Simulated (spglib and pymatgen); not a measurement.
An unreduced description of a crystal follows.

```cif
data_Ba10O20Ru4
_chemical_formula_sum 'Ba10 O20 Ru4'
_space_group_name_H-M_alt 'P 1'
_space_group_IT_number 1
_cell_length_a 10.38629
_cell_length_b 18.97639
_cell_length_c 18.00403
_cell_angle_alpha 161.579
_cell_angle_beta 90.000
_cell_angle_gamma 74.118
loop_
_space_group_symop_operation_xyz
  'x, y, z'
loop_
_atom_site_label
_atom_site_type_symbol
_atom_site_fract_x
_atom_site_fract_y
_atom_site_fract_z
_atom_site_occupancy
Ba1 Ba 0.11504 0.10820 0.47838 1
Ba2 Ba 0.44837 0.10820 0.60013 1
Ba3 Ba 0.44837 0.10820 0.10013 1
Ba4 Ba 0.78171 0.10820 0.97838 1
Ba5 Ba 0.44837 0.10820 0.82621 1
Ba6 Ba 0.78171 0.10820 0.44796 1
Ba7 Ba 0.11504 0.10820 0.94796 1
Ba8 Ba 0.44837 0.10820 0.32621 1
Ba9 Ba 0.11504 0.10820 0.71317 1
Ba10 Ba 0.78171 0.10820 0.21317 1
O1 O 0.93617 0.10820 0.84616 1
O2 O 0.26109 0.10820 0.21317 1
O3 O 0.93617 0.64480 0.11679 1
O4 O 0.63566 0.10820 0.71317 1
O5 O 0.96057 0.57160 0.80956 1
O6 O 0.47277 0.57160 0.30956 1
O7 O 0.26109 0.67005 0.77503 1
O8 O 0.96057 0.57160 0.54358 1
O9 O 0.96057 0.10820 0.34616 1
O10 O 0.42397 0.64480 0.61679 1
O11 O 0.44837 0.10820 0.96317 1
O12 O 0.63566 0.54634 0.15132 1
O13 O 0.07380 0.67005 0.27503 1
O14 O 0.42397 0.64480 0.88277 1
O15 O 0.96057 0.10820 0.08018 1
O16 O 0.93617 0.64480 0.38277 1
O17 O 0.82294 0.54634 0.65132 1
O18 O 0.47277 0.57160 0.04358 1
O19 O 0.44837 0.10820 0.46317 1
O20 O 0.93617 0.10820 0.58018 1
Ru1 Ru 0.11504 0.10820 0.13624 1
Ru2 Ru 0.11504 0.10820 0.29010 1
Ru3 Ru 0.78171 0.10820 0.79010 1
Ru4 Ru 0.78171 0.10820 0.63624 1
```

Question: Find the space group, the conventional cell and the occupied Wyckoff positions.

Answer: Hexagonal, point group 6/mmm, Pearson symbol hP34; the primitive cell holds 34 atoms. Sites, in one of the equivalent choices of origin:

Space group P6₃/mmc (No. 194); a = 5.9965 Å, b = 5.9965 Å, c = 18.0040 Å, α = 90.00°, β = 90.00°, γ = 120.00°

| atom | site | symmetry | x | y | z |
|---|---|---|---|---|---|
| Ba | 4f | 3m. | 0.3333 | 0.6667 | 0.0152 |
| Ba | 2c | -6m2 | 0.3333 | 0.6667 | 0.2500 |
| Ba | 4e | 3m. | 0.0000 | 0.0000 | 0.1370 |
| Ru | 4f | 3m. | 0.6667 | 0.3333 | 0.1731 |
| O | 2a | -3m. | 0.0000 | 0.0000 | 0.0000 |
| O | 12k | .m. | 0.5122 | 0.0244 | 0.1170 |
| O | 6h | mm2 | 0.3746 | 0.1873 | 0.2500 |

The structure is the DFT-relaxed one (GGA, GGA+U or r2SCAN) of Materials Project entry mp-28908. Analysis: spglib and pymatgen, 0.01 Å.
